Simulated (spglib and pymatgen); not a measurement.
# LaMgTl: a form to analyse

A powder of LaMgTl is hexagonal.

Simulated powder pattern, Mo Kα, λ = 0.71073 Å (kinematic, ideal powder, no thermal factors, no anomalous dispersion; the 18 strongest lines at most, above 1 %, up to 2θ = 45°):

```json
[
 {"2θ (°)": "10.36", "I/Imax (%)": "33"},
 {"2θ (°)": "10.41", "I/Imax (%)": "46"},
 {"2θ (°)": "13.41", "I/Imax (%)": "47"},
 {"2θ (°)": "14.70", "I/Imax (%)": "100"},
 {"2θ (°)": "16.90", "I/Imax (%)": "27"},
 {"2θ (°)": "18.05", "I/Imax (%)": "36"},
 {"2θ (°)": "18.08", "I/Imax (%)": "30"},
 {"2θ (°)": "19.89", "I/Imax (%)": "19"},
 {"2θ (°)": "20.90", "I/Imax (%)": "19"},
 {"2θ (°)": "23.38", "I/Imax (%)": "16"},
 {"2θ (°)": "24.85", "I/Imax (%)": "25"},
 {"2θ (°)": "27.00", "I/Imax (%)": "19"},
 {"2θ (°)": "27.75", "I/Imax (%)": "25"},
 {"2θ (°)": "27.77", "I/Imax (%)": "12"},
 {"2θ (°)": "28.26", "I/Imax (%)": "17"},
 {"2θ (°)": "31.56", "I/Imax (%)": "12"},
 {"2θ (°)": "32.69", "I/Imax (%)": "15"},
 {"2θ (°)": "42.02", "I/Imax (%)": "15"}
]
```

Question: What lattice and cell parameters give these lines?

Answer: Centring P, a = b = 7.835 Å, c = 4.835 Å, α = β = 90.00°, γ = 120.00°. Lines: 10.36° (1 0 -1 1), 10.41° (1 1 -2 0), 13.41° (1 1 -2 1), 14.70° (2 0 -2 1), 16.90° (0002), 18.05° (2 1 -3 1), 18.08° (3 0 -3 0), 19.89° (1 1 -2 2), 20.90° (2 2 -4 0), 23.38° (3 1 -4 1), 24.85° (3 0 -3 2), 27.00° (2 2 -4 2), 27.75° (3 2 -5 1), 27.77° (4 1 -5 0), 28.26° (2 0 -2 3), 31.56° (5 0 -5 1), 32.69° (4 1 -5 2), 42.02° (5 2 -7 2). The structure behind the pattern has space group P-62m (No. 189); the lines alone need not fix it.

Structure: Materials Project mp-11985, relaxed with DFT. (spglib and pymatgen; tolerance 0.01 Å.)
